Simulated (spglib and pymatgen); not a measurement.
Nd₃Co₁₁B₄ in P6/mmm

Space group P6/mmm (No. 191); a = 5.131 Å, b = 5.131 Å, c = 9.734 Å, α = 90.00°, β = 90.00°, γ = 120.00°

```tsv
atom	site	symmetry	x	y	z
Nd	2e	6mm	0.0000	0.0000	0.3410
Nd	1a	6/mmm	0.0000	0.0000	0.0000
Co	3g	mmm	0.5000	0.5000	0.5000
Co	6i	2mm	0.5000	0.5000	0.2043
Co	2c	-6m2	0.3333	0.6667	0.0000
B	4h	3m.	0.3333	0.6667	0.3499
```

Question: Decompose the zone-centre vibrations into irreducible representations and say which are IR or Raman active.

Answer: Point group 6/mmm, 18 atoms in the primitive cell, 54 modes. Γ = 3A1g + 3B1g + B2g + 4E1g + 3E2g + 6A2u + 2B1u + 3B2u + 8E1u + 3E2u. Acoustic: A2u + E1u. IR active: 5A2u + 7E1u. Raman active: 3A1g + 4E1g + 3E2g. Silent: 3B1g + B2g + 2B1u + 3B2u + 3E2u. (Labels as in phonopy's character tables, standard setting.)

Question: Which tensor components does the point group allow?

Answer: 
```
Item                                                                                   Result
------------------------  -------------------------------------------------------------------
Point group                                                                             6/mmm
Centre of inversion                                                                       yes
Chiral (Sohncke) group                                                                     no
Spontaneous polarisation                                                            forbidden
Dielectric tensor                                       2 independent; non-zero ε11, ε22, ε33
Piezoelectric tensor                                                                 all zero
Elastic tensor            5 independent; non-zero C11, C12, C13, C22, C23, C33, C44, C55, C66
```

(Cartesian frame: a along x, b in the xy plane; Voigt indices.)

Coordinates from mp-5568 of the Materials Project (computed, not measured). By spglib and pymatgen, symprec 0.01 Å.
